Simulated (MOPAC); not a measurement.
A run for MOPAC: PM3 on C2H6GeO (SMILES C=[CH][GeH2][OH]), a point of a torsion scan.

```
PM3 1SCF PRECISE CHARGE=0 THREADS=1
C2H6GeO

C      1.85754775 1    -0.06866701 1     0.12239059 1
C      0.69913947 1     0.13547464 1    -0.48114183 1
Ge    -1.00714825 1     0.37459213 1     0.45004293 1
O     -2.14734288 1    -0.83145629 1    -0.09351134 1
H      1.93274986 1    -0.09502780 1     1.19852893 1
H      2.78054494 1    -0.20807930 1    -0.42086442 1
H      0.66076709 1     0.15886334 1    -1.56420458 1
H     -1.74768570 1     1.62395195 1     0.08377617 1
H     -0.83997742 1     0.25251068 1     1.94911014 1
H     -1.91766580 1    -1.74863334 1     0.03770047 1
```

The log:

```
*******************************************************************************
 **                                                                           **
 **                              MOPAC v23.2.5                                **
 **                                                                           **
 *******************************************************************************
 ** MOPAC's Digital Object Identifier: https://doi.org/10.5281/zenodo.6511958 **
 **                                                                           **
 ** Please cite the open-source release paper for use of this MOPAC version:  **
 ** J. E. Moussa and J. J. P. Stewart (2026)                                  **
 ** MOPAC: An open-source semiempirical molecular orbital program             **
 ** J. Open Source Softw., 11(119), 8025, https://doi.org/10.21105/joss.08025 **
 *******************************************************************************

                              PM3 CALCULATION RESULTS

 *******************************************************************************
 *  PM3        - The PM3 Hamiltonian to be used
 *
 *
 *
 *                 CHARGE ON SYSTEM = 0
 *
 *
 *
 *  PRECISE    - TIGHTER CRITERIA TO BE USED
 *  1SCF       - DO 1 SCF AND THEN STOP
 *  THREADS=1  - MULTI-THREADING NOT USED
 *  T=         - A TIME OF 172800.0 SECONDS REQUESTED
 *  DUMP=N     - RESTART FILE WRITTEN EVERY 7200.0 SECONDS REQUESTED
 *******************************************************************************
PM3 1SCF PRECISE CHARGE=0 THREADS=1
 C2H6GeO

   ATOM   CHEMICAL          X               Y               Z
  NUMBER   SYMBOL      (ANGSTROMS)     (ANGSTROMS)     (ANGSTROMS)

     1       C          1.85754775  *  -0.06866701  *   0.12239059  *
     2       C          0.69913947  *   0.13547464  *  -0.48114183  *
     3      Ge         -1.00714825  *   0.37459213  *   0.45004293  *
     4       O         -2.14734288  *  -0.83145629  *  -0.09351134  *
     5       H          1.93274986  *  -0.09502780  *   1.19852893  *
     6       H          2.78054494  *  -0.20807930  *  -0.42086442  *
     7       H          0.66076709  *   0.15886334  *  -1.56420458  *
     8       H         -1.74768570  *   1.62395195  *   0.08377617  *
     9       H         -0.83997742  *   0.25251068  *   1.94911014  *
    10       H         -1.91766580  *  -1.74863334  *   0.03770047  *



          CARTESIAN COORDINATES

    NO.       ATOM           X           Y           Z

     1         C          1.8575     -0.0687      0.1224
     2         C          0.6991      0.1355     -0.4811
     3        Ge         -1.0071      0.3746      0.4500
     4         O         -2.1473     -0.8315     -0.0935
     5         H          1.9327     -0.0950      1.1985
     6         H          2.7805     -0.2081     -0.4209
     7         H          0.6608      0.1589     -1.5642
     8         H         -1.7477      1.6240      0.0838
     9         H         -0.8400      0.2525      1.9491
    10         H         -1.9177     -1.7486      0.0377

  H: (PM3): J. J. P. STEWART, J. COMP. CHEM. 10, 209 (1989).
  C: (PM3): J. J. P. STEWART, J. COMP. CHEM. 10, 209 (1989).
  O: (PM3): J. J. P. STEWART, J. COMP. CHEM. 10, 209 (1989).
 Ge: (PM3): J. J. P. STEWART, J. COMP. CHEM. 12, 320-341 (1991).

           Empirical Formula: C2 H6 O Ge  =    10 atoms



      MOLECULAR POINT GROUP   :   C1


      RHF CALCULATION, NO. OF DOUBLY OCCUPIED LEVELS = 12


 -------------------------------------------------------------------------------
 PM3 1SCF PRECISE CHARGE=0 THREADS=1
 C2H6GeO



     1SCF WAS SPECIFIED, SO BFGS WAS NOT USED
     SCF FIELD WAS ACHIEVED


                              PM3 CALCULATION
                                                       MOPAC v23.2.5 Linux




          FINAL HEAT OF FORMATION =        -20.59792 KCAL/MOL =     -86.18171 KJ/MOL


          COSMO AREA              =        120.54 SQUARE ANGSTROMS
          COSMO VOLUME            =        108.89 CUBIC ANGSTROMS

          IONIZATION POTENTIAL    =         10.419799 EV
          HOMO LUMO ENERGIES (EV) =        -10.420  0.131
          NO. OF FILLED LEVELS    =         12
          MOLECULAR WEIGHT        =        118.6588         POINT GROUP:  C1

          MOLECULAR DIMENSIONS (Angstroms)

            Atom       Atom       Distance
            H     6    O     4     4.97794
            H     7    H     9     3.42016
            H    10    H     8     3.30635


          SCF CALCULATIONS        =          1





   ATOM   CHEMICAL          X               Y               Z
  NUMBER   SYMBOL      (ANGSTROMS)     (ANGSTROMS)     (ANGSTROMS)

     1       C          1.85754775  *  -0.06866701  *   0.12239059  *
     2       C          0.69913947  *   0.13547464  *  -0.48114183  *
     3      Ge         -1.00714825  *   0.37459213  *   0.45004293  *
     4       O         -2.14734288  *  -0.83145629  *  -0.09351134  *
     5       H          1.93274986  *  -0.09502780  *   1.19852893  *
     6       H          2.78054494  *  -0.20807930  *  -0.42086442  *
     7       H          0.66076709  *   0.15886334  *  -1.56420458  *
     8       H         -1.74768570  *   1.62395195  *   0.08377617  *
     9       H         -0.83997742  *   0.25251068  *   1.94911014  *
    10       H         -1.91766580  *  -1.74863334  *   0.03770047  *

                             CARTESIAN COORDINATES

   1    C        1.857547750    -0.068667010     0.122390590
   2    C        0.699139470     0.135474640    -0.481141830
   3   Ge       -1.007148250     0.374592130     0.450042930
   4    O       -2.147342880    -0.831456290    -0.093511340
   5    H        1.932749860    -0.095027800     1.198528930
   6    H        2.780544940    -0.208079300    -0.420864420
   7    H        0.660767090     0.158863340    -1.564204580
   8    H       -1.747685700     1.623951950     0.083776170
   9    H       -0.839977420     0.252510680     1.949110140
  10    H       -1.917665800    -1.748633340     0.037700470


           Empirical Formula: C2 H6 O Ge  =    10 atoms



      MOLECULAR POINT GROUP   :   C1


                  EIGENVALUES
 -35.32405 -32.49313 -20.35918 -17.06989 -16.34869 -15.06332 -14.31658 -13.18116
 -12.45912 -11.14857 -10.56046 -10.41980   0.13050   0.30887   0.64016   1.36745
   2.93099   3.82147   4.11265   5.23162   5.41446   5.65691


              NET ATOMIC CHARGES AND DIPOLE CONTRIBUTIONS

  ATOM NO.   TYPE          CHARGE      No. of ELECS.   s-Pop       p-Pop
    1          C          -0.119871        4.1199     1.18006     2.93982
    2          C          -0.272252        4.2723     1.24535     3.02691
    3         Ge           0.521292        3.4787     0.76495     2.71376
    4          O          -0.469446        6.4694     1.76841     4.70104
    5          H           0.073953        0.9260     0.92605
    6          H           0.075125        0.9249     0.92487
    7          H           0.094875        0.9051     0.90513
    8          H          -0.026909        1.0269     1.02691
    9          H          -0.073448        1.0734     1.07345
   10          H           0.196681        0.8033     0.80332
 DIPOLE           X         Y         Z       TOTAL
 POINT-CHG.     1.038     0.688     0.795     1.477
 HYBRID         0.507    -0.697    -0.068     0.864
 SUM            1.545    -0.009     0.727     1.708


          ATOMIC ORBITAL ELECTRON POPULATIONS

     Atom    s        px        py        pz
    1  C   1.18006   0.96759   0.97493   0.99730
    2  C   1.24535   1.00376   1.01135   1.01179
    3 Ge   0.76495   0.83898   0.90794   0.96684
    4  O   1.76841   1.61560   1.21248   1.87297
    5  H   0.92605
    6  H   0.92487
    7  H   0.90513
    8  H   1.02691
    9  H   1.07345
   10  H   0.80332

 **********************
 *                    *
 * JOB ENDED NORMALLY *
 *                    *
 **********************




 == MOPAC DONE ==
```

The run finished.

Cost: very roughly 0.020 core-seconds.
